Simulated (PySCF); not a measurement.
Gas-phase reaction: SnH2 + 5 SnH2F2 = 4 SnH3F + 2 SnF3

Energies from PySCF, thermal terms from the rigid-rotor harmonic-oscillator model, ideal gas at 1 bar. † marks an energy on the PBE0/def2-TZVP geometry and frequencies. MP2 freezes the core. Open shells (unrestricted): SnF3 (multiplicity 2); the rest are closed-shell singlets. B3LYP is the form with VWN-RPA correlation. Sn: scalar-relativistic def2 core potential, no spin-orbit coupling. SnH2, SnH2F2, SnH3F, SnF3: computed as isolated molecules; such fragments, hydroxides, amides, oligomers or adducts are transient or little studied in the gas. MP2 isn't extrapolated to the basis-set limit.

| level | ΔH°(298 K), kJ |
|---|---|
| B3LYP/def2-TZVP† | 107 |
| BLYP/def2-TZVP† | 91 |
| HF/def2-TZVP† | ___ |
| MP2/def2-TZVPP† | ___ |
| LDA/def2-TZVP† | 97 |

Task: What belongs in the gaps?

Result: 
- HF/def2-TZVP†, ΔH°(298 K), kJ: 90
- MP2/def2-TZVPP†, ΔH°(298 K), kJ: 131
